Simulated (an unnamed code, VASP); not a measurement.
# Cross-check of ZrTiCCl2 between VASP and the unnamed code, part 2 of 2

One calculation is typed for both programs; each brings its own data sets. How far apart do they land? Of the first pair: The structure shown is the start of the unnamed-code relaxation below; VASP solves that cell, so the two are compared at the walk's first step.

VASP 6.6.1 and the unnamed code.

So far: Starting point; the unnamed code: relaxation, PBE; VASP: single point, PBE, start cell, pair 1.

### 3. VASP: single point, PBE, start cell, pair 1 (continued)

Level of this step: PBE, no spin polarisation; plane waves and PAW (Zr_sv, Ti_sv, Cl, C) (VASP).

Numbers of over 12 decimals in the logs are rounded to 6 here.

Parts of OUTCAR (step 3):

```text
ion  position               nearest neighbor table
   1  0.000  0.000  0.338-   5 2.21   5 2.21   5 2.21   4 2.57   4 2.57   4 2.57   2 2.93   2 2.93
                             2 2.93
   2  0.667  0.333  0.275-   5 2.21   5 2.21   5 2.21   3 2.57   3 2.57   3 2.57   1 2.93   1 2.93
                             1 2.93
   3  0.000  0.000  0.226-   2 2.57   2 2.57   2 2.57
   4  0.667  0.333  0.387-   1 2.57   1 2.57   1 2.57
   5  0.333  0.667  0.307-   2 2.21   1 2.21   1 2.21   1 2.21   2 2.21   2 2.21

  LATTYP: Found a hexagonal cell.
 ALAT       =     3.3065560000
 C/A-ratio  =    10.6300428603

 Subroutine GETGRP returns: Found  6 space group operations
 (whereof  6 operations were pure point group operations)

The static configuration has the point symmetry C_3v.

 Found     12 irreducible k-points:

   k-points           NKPTS =     12   k-points in BZ     NKDIM =     12   number of bands    NBANDS=     27

   dimension x,y,z NGX =    28 NGY =   28 NGZ =  270
   dimension x,y,z NGXF=    56 NGYF=   56 NGZF=  540

   ENCUT  =  520.0 eV  38.22 Ry    6.18 a.u.   6.15  6.15 65.35*2*pi/ulx,y,z

   NELECT =      42.0000    total number of electrons

 k-points in reciprocal lattice and weights: Automatic mesh
   0.00000000  0.00000000  0.00000000       0.012
   0.11111111 -0.00000000  0.00000000       0.074
   0.22222222  0.00000000  0.00000000       0.074
   0.33333333 -0.00000000  0.00000000       0.074
   0.44444444  0.00000000  0.00000000       0.074
   0.11111111  0.11111111  0.00000000       0.074
   0.22222222  0.11111111  0.00000000       0.148
   0.33333333  0.11111111  0.00000000       0.148
   0.44444444  0.11111111  0.00000000       0.074
   0.22222222  0.22222222  0.00000000       0.074
   0.33333333  0.22222222  0.00000000       0.148
   0.33333333  0.33333333  0.00000000       0.025

 dipolmoment           0.000000      0.000000     -0.040938 electrons x Angstroem

 average (electrostatic) potential at core
       1 -85.1557       2 -83.0668       3 -98.1433       4 -98.8970       5 -55.7649

 E-fermi :  -1.5526

 k-point     1 :       0.0000    0.0000    0.0000
  band No.  band energies     occupation
    ...
     18      -4.8874      2.00000
     19      -3.8502      2.00000
     20      -3.8502      2.00000
     21      -1.6348      1.67570
     22      -1.6348      1.67569
     23      -0.9260      0.00001
     24       0.2682      0.00000
     25       0.2682      0.00000
     26       0.9214      0.00000
     27       0.9390      0.00000

 k-point     2 :       0.1111   -0.0000    0.0000
  band No.  band energies     occupation
    ...
     17      -4.9687      2.00000
     18      -4.7766      2.00000
     19      -4.4017      2.00000
     20      -4.0256      2.00000
     21      -1.8428      1.99399
     22      -1.4020      0.09363
     23      -0.8520      0.00000
     24       0.1129      0.00000
     25       0.3381      0.00000
     26       0.8293      0.00000
    ...

 k-point     3 :       0.2222    0.0000    0.0000
  band No.  band energies     occupation
    ...
     17      -5.0693      2.00000
     18      -4.9157      2.00000
     19      -4.7227      2.00000
     20      -4.2728      2.00000
     21      -2.4340      2.00000
     22      -0.8775      0.00000
     23      -0.6604      0.00000
     24       0.2421      0.00000
     25       0.5389      0.00000
     26       0.8087      0.00000
    ...

  Total        3.2596784      3.2596773      3.3989983      0.0000000      0.0000000     -0.0000000
  in kB       15.6924992     15.6924938     16.3632029      0.0000000      0.0000000     -0.0000000
  external PRESSURE =      15.9160653 kB  Pullay stress =       0.0000000 kB

  energy-cutoff  :      520.00
  volume of cell :      332.81
      direct lattice vectors                 reciprocal lattice vectors
     3.306556000  0.000000000  0.000000000     0.302429476  0.174607770  0.000000000
    -1.653278000  2.863561000  0.000000000     0.000000000  0.349215540  0.000000000
     0.000000000  0.000000000 35.148832000     0.000000000  0.000000000  0.028450448

 POSITION                                       TOTAL-FORCE (eV/Angst)
 -----------------------------------------------------------------------------------
      0.00000      0.00000     11.88717        -0.000000     -0.000000      0.557313
      1.65328      0.95452      9.66238         0.000000     -0.000000     -0.753832
      0.00000      0.00000      7.93757        -0.000000     -0.000000      0.525291
      1.65328      0.95452     13.61198        -0.000000      0.000000      1.225545
     -0.00000      1.90904     10.77478        -0.000000     -0.000000     -1.554317
 -----------------------------------------------------------------------------------
    total drift:                               -0.000000      0.000841      0.000052

  FREE ENERGIE OF THE ION-ELECTRON SYSTEM (eV)
  ---------------------------------------------------
  free  energy   TOTEN  =       -36.1741687225 eV

  energy  without entropy=      -36.1666711355  energy(sigma->0) =      -36.17041993

 vacuum level on the upper side and lower side of the slab         2.593         3.376

 total charge
# of ion       s       p       d       tot
------------------------------------------
    1        2.186   6.037   1.783  10.006
    2        2.170   6.159   1.895  10.223
    3        1.604   3.524   0.000   5.128
    4        1.604   3.581   0.000   5.185
    5        0.883   1.543   0.000   2.426
--------------------------------------------------
tot          8.447  20.844   3.678  32.968

[... 3 further parts left out ...]
```

This run has no spin polarisation, so a moment on Ti, if there is one, isn't seen.

### 4. Side by side

Known differences besides the potentials themselves: the unnamed code cuts the interaction across the vacuum, VASP repeats the sheet with a dipole correction (LDIPOL); the cutoff is 420 eV in the unnamed code and 520 eV in VASP. Total energies have different zeros and are not compared.

Forces (eV/Å; atoms numbered as in POSCAR):

| atom | unnamed code x, y, z | VASP x, y, z |
| --- | --- | --- |
| Zr1 | 0.000, 0.000, 0.551 | 0.000, 0.000, 0.557 |
| Ti2 | 0.000, 0.000, -0.731 | 0.000, 0.000, -0.754 |
| Cl3 | 0.000, 0.000, 0.526 | 0.000, 0.000, 0.525 |
| Cl4 | 0.000, 0.000, 1.216 | 0.000, 0.000, 1.226 |
| C5 | 0.000, 0.000, -1.561 | 0.000, 0.000, -1.554 |

The forces differ by 6.8 meV/Å r.m.s., which is 1.2 % of the r.m.s. force of 0.582 eV/Å (both taken over all components). Where the cell holds vacuum, a pressure given here is an average over it and none of the material.

### 5. The unnamed code: relaxation, PBE

This run makes the geometry at which the two programs are then compared.

The structure compared here is the end of the unnamed-code relaxation.

This is the run of step 2 again, met here at its other cell.

### 6. VASP: single point, PBE, relaxed cell, pair 2

The same cell, functional, mesh and smearing now go to VASP, with its own data sets.

The input, INCAR:

```
SYSTEM = ZrTiCCl2
PREC = Accurate
ENCUT = 520
EDIFF = 1E-06
NELM = 120
ISMEAR = -1
SIGMA = 0.05
LREAL = .FALSE.
ALGO = Normal
GGA = PE
NBANDS = 27
LASPH = .TRUE.
LORBIT = 11
LWAVE = .FALSE.
LCHARG = .FALSE.
ISIF = 2
LDIPOL = .TRUE.
IDIPOL = 3
DIPOL = 0.5 0.5 0.306
LVHAR = .TRUE.
GGA_COMPAT = .FALSE.
NELMDL = -8
KPAR = 2
```

The input, POSCAR:

```
ZrTiCCl2
1.0
    3.3410136280      0.0000000000      0.0000000000
   -1.6705068140      2.8934026762      0.0000000000
    0.0000000000      0.0000000000     35.1488324021
Zr Ti Cl C
1 1 2 1
Direct
    0.0000000000      0.0000000000      0.3386018398
    0.6666666667      0.3333333333      0.2735583469
    0.0000000000      0.0000000000      0.2265726554
    0.6666666667      0.3333333333      0.3905702241
    0.3333333333      0.6666666667      0.3034328590
```

The input, KPOINTS:

```
Automatic mesh
0
Gamma
9 9 1
0 0 0
```

PAW data sets: Zr_sv, Ti_sv, Cl and C (PBE family, release 64).

Started as:

```console
mpirun -np 2 vasp_std
```

The program printed:

```text
[... set-up lines as in an earlier step ...]
 entering main loop
       N       E                     dE             d eps       ncg     rms          rms(c)
DAV:   1     0.446506368472E+03    0.44651E+03   -0.19120E+04   760   0.126E+03
DAV:   2     0.180513153699E+02   -0.42846E+03   -0.42106E+03   852   0.344E+02
DAV:   3    -0.393191704875E+02   -0.57370E+02   -0.56845E+02   946   0.122E+02
DAV:   4    -0.437456928442E+02   -0.44265E+01   -0.44156E+01   996   0.326E+01
[...]
DAV:  26    -0.363867950101E+02   -0.63830E-05   -0.14354E-07   496   0.195E-03    0.622E-04
DAV:  27    -0.363867963767E+02   -0.13666E-05   -0.24227E-08   412   0.910E-04    0.300E-04
DAV:  28    -0.363867973268E+02   -0.95013E-06   -0.25775E-08   407   0.807E-04
   1 F= -.36386797E+02 E0= -.36382785E+02  d E =-.802523E-02
```

Parts of OUTCAR (step 6):

```text
  Total       -0.0007856     -0.0007856      0.0144189     -0.0000000      0.0000000     -0.0000000
  in kB       -0.0037043     -0.0037043      0.0679898     -0.0000000      0.0000000     -0.0000000
  external PRESSURE =       0.0201937 kB  Pullay stress =       0.0000000 kB

 POSITION                                       TOTAL-FORCE (eV/Angst)
 -----------------------------------------------------------------------------------
      0.00000      0.00000     11.90146         0.000000     -0.000000      0.014903
      1.67051      0.96447      9.61526        -0.000000      0.000000     -0.009591
      0.00000      0.00000      7.96376         0.000000     -0.000000     -0.003571
      1.67051      0.96447     13.72809         0.000000      0.000000      0.006823
     -0.00000      1.92894     10.66531         0.000000     -0.000000     -0.008564
 -----------------------------------------------------------------------------------
    total drift:                               -0.000000      0.000000      0.000170

  FREE ENERGIE OF THE ION-ELECTRON SYSTEM (eV)
  ---------------------------------------------------
  free  energy   TOTEN  =       -36.3867973268 eV

  energy  without entropy=      -36.3787720954  energy(sigma->0) =      -36.38278471

[... 1 part as in an earlier step ...]

[... 2 further parts left out ...]
[key lines of the parts left out:]
E-fermi :  -1.6112
```

### 7. Differences

The largest component of a force difference here is 19 meV/Å. Where the cell holds vacuum, a pressure given here is an average over it and none of the material.

### 8. Summary of results

```
r.m.s. force difference (single point, PBE, start cell, pair 1)   : 1.2 % of the r.m.s. force
r.m.s. force difference (single point, PBE, relaxed cell, pair 2) : 6.0 meV/Å
```

In words: The r.m.s. force difference is 6.0 meV/Å (single point, PBE, relaxed cell, pair 2), within the 12 meV/Å picked in this series as the mark of a large difference. Such differences can come from data sets, numerical settings and the points named under the comparisons, not from the functional's error against experiment.

[Lines on the potential files, build, host, timing and source positions are cut from VASP's logs without a mark.]

[Logs are printed without paths, hosts, clocks, repeated set-up lines and the standing remarks that a program may print on its own settings, such as how far it seeks lower states.]

[Hosts, paths, dates, database ids (printed as entryN), source tags and the programs' standing remarks are cut or masked in the printed files.]

[VASP runs that did not converge can be left out without a line of their own.]
